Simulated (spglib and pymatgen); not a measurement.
```yaml
crystal:
  lattice:
    - [4.23922, 0.00000, 0.00000]
    - [-2.11961, 3.67127, 0.00000]
    - [0.00000, 0.00000, 12.99174]
  atoms:
    - { symbol: In, position: [0.00000, 0.00000, 0.75000] }
    - { symbol: In, position: [0.00000, 0.00000, 0.25000] }
    - { symbol: Ga, position: [0.66667, 0.33333, 0.43603] }
    - { symbol: Ga, position: [0.33333, 0.66667, 0.56397] }
    - { symbol: Ga, position: [0.33333, 0.66667, 0.93603] }
    - { symbol: Ga, position: [0.66667, 0.33333, 0.06397] }
    - { symbol: Au, position: [0.66667, 0.33333, 0.86245] }
    - { symbol: Au, position: [0.33333, 0.66667, 0.13755] }
    - { symbol: Au, position: [0.33333, 0.66667, 0.36245] }
    - { symbol: Au, position: [0.66667, 0.33333, 0.63755] }
```

Problem. Compute the reciprocal basis b1, b2, b3 (a_i·b_j = 2π δ_ij).

Solution. rows in 1/Å:
```
1.4822  0.8557  0.0000
0.0000  1.7114  0.0000
0.0000  0.0000  0.4836
```

Zone volume 1.227 Å⁻³.

Problem. How many irreducible k-points remain of a Γ-centred 6×6×2 mesh, with time reversal?

Solution. 14 of 72.

The structure is the DFT-relaxed one (GGA, GGA+U or r2SCAN) of Materials Project entry mp-1080559. (spglib and pymatgen; tolerance 0.01 Å.)
